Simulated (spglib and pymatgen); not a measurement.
# Ta₃Re in Fm-3m

Space group Fm-3m (No. 225); a = b = c = 6.475 Å, α = β = γ = 90.00°

```
atom  site  symmetry       x       y       z
----  ----  --------  ------  ------  ------
Ta      8c      -43m  0.2500  0.2500  0.2500
Ta      4b      m-3m  0.5000  0.5000  0.5000
Re      4a      m-3m  0.0000  0.0000  0.0000
```

All Ta atoms are moved by 0.15 Å along [110], the rest is kept.

Which space group has the crystal after this change?

Orthorhombic, point group mm2 (order 4, from 48), Pearson symbol oI8. Geometry alone; nothing is said of energy. Sites in one of the equivalent settings:

Space group Imm2 (No. 44); a = c = 4.579 Å, b = 6.475 Å, α = β = γ = 90.00°

```
atom  site  symmetry       x       y       z
----  ----  --------  ------  ------  ------
Ta      4d       m..  0.0000  0.2500  0.5328
Ta      2b       mm2  0.0000  0.5000  0.0328
Re      2a       mm2  0.0000  0.0000  0.0000
```

Structure: Materials Project mp-1187203, relaxed with DFT. By spglib and pymatgen, symprec 0.01 Å.
